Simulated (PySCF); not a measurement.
Gas-phase reaction: Ge₃H₈ + 2 C₃H₈ + 6 CH₂ = 3 Ge(CH₃)₄

Computed with PySCF and rigid-rotor harmonic-oscillator thermochemistry at 1 bar. † marks an energy on the PBE0/def2-TZVP geometry and frequencies; other levels use their own. CCSD(T) freezes the core. Open shells (unrestricted): CH₂ (multiplicity 3); the rest are closed-shell singlets. Ge: all electrons, no relativistic terms. CCSD(T) isn't extrapolated to the basis-set limit. The harmonic model lacks anharmonicity and excited electronic states, which grow with temperature; levels with a mode under 35 cm⁻¹ are left out. Internal rotation in Ge₃H₈, C₃H₈, Ge(CH₃)₄ is treated as a harmonic vibration of one conformer, which makes the entropy rough.

```json
[
 {"level": "BLYP/def2-TZVP†", "ΔE electronic, kJ": "-2671", "ΔH°(298 K), kJ": "-2528", "ΔS°(298 K), J/K": "-962", "ΔG°(1000 K), kJ": "-1571"},
 {"level": "CCSD(T)/def2-SVP†", "ΔE electronic, kJ": "-2617", "ΔH°(298 K), kJ": "-2473", "ΔS°(298 K), J/K": "-962", "ΔG°(1000 K), kJ": "-1517"},
 {"level": "PBE/def2-SVP", "ΔE electronic, kJ": "-2786", "ΔH°(298 K), kJ": "-2647", "ΔS°(298 K), J/K": "-959", "ΔG°(1000 K), kJ": "-1696"},
 {"level": "PBE0/def2-TZVP", "ΔE electronic, kJ": "-2750", "ΔH°(298 K), kJ": "-2606", "ΔS°(298 K), J/K": "-962", "ΔG°(1000 K), kJ": "-1649"},
 {"level": "LDA/def2-TZVP†", "ΔE electronic, kJ": "-3190", "ΔH°(298 K), kJ": "-3047", "ΔS°(298 K), J/K": "-962", "ΔG°(1000 K), kJ": "-2090"}
]
```
ΔH° is lowest at LDA/def2-TZVP† and highest at CCSD(T)/def2-SVP†. No reference value is set beside these.
